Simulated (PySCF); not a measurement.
Gas-phase reaction: W₂O₆ + 3 H₂O₂ ⇌ 2 WO₂(OH)₂ + 2 HO₂

Method: PySCF energies plus ideal-gas RRHO corrections (1 bar). S°(298 K) at PBE0/def2-TZVP differs from the NASA 1993 table for H₂O₂ (-8 J/mol/K); whether the harmonic model or the table's entry is off was not settled. † marks an energy on the PBE0/def2-TZVP geometry and frequencies; other levels use their own. MP2 freezes the core. Open shells (unrestricted): HO₂ (multiplicity 2); the rest are closed-shell singlets. W: scalar-relativistic def2 core potential, no spin-orbit coupling. No R ln 2 is added for the mirror-image form of H₂O₂, WO₂(OH)₂. W₂O₆: computed as isolated molecules; such fragments, hydroxides, amides, oligomers or adducts are transient or little studied in the gas. MP2 isn't extrapolated to the basis-set limit; its ΔH°(298 K) is -179.1 kJ in def2-SVP and -144.8 kJ in def2-TZVPP. The harmonic model lacks anharmonicity and excited electronic states, which grow with temperature; levels with a mode under 35 cm⁻¹ are left out. Internal rotation in H₂O₂ is treated as a harmonic vibration of one conformer, which makes the entropy rough. Soft modes under 120 cm⁻¹ make the harmonic entropy rough for W₂O₆.

ΔH° and ΔS° at 298 K: HF/def2-TZVP† -412 kJ, 55 J/K; M06-2X/def2-TZVP† -242 kJ, 55 J/K; MP2/def2-SVP† -179 kJ, 55 J/K; PBE/def2-SVP -274 kJ, 57 J/K; PBE0/def2-TZVP -261 kJ, 55 J/K; ωB97X-V/def2-TZVP† -252 kJ, 55 J/K.

Question: With the heat capacities included, give log10 K (1 bar) at 500, 600, 1000, 1600, 2500 K from HF/def2-TZVP†, M06-2X/def2-TZVP†, MP2/def2-SVP†, PBE/def2-SVP, PBE0/def2-TZVP, ωB97X-V/def2-TZVP†.

Answer: 
```tsv
T (K)	HF/def2-TZVP†	M06-2X/def2-TZVP†	MP2/def2-SVP†	PBE/def2-SVP	PBE0/def2-TZVP	ωB97X-V/def2-TZVP†
500	46.0	28.3	21.7	31.7	30.3	29.3
600	38.9	24.1	18.7	27.0	25.8	25.0
1000	24.8	15.9	12.7	17.7	17.0	16.5
1600	16.9	11.4	9.3	12.5	12.0	11.7
2500	12.2	8.7	7.4	9.4	9.1	8.9
```
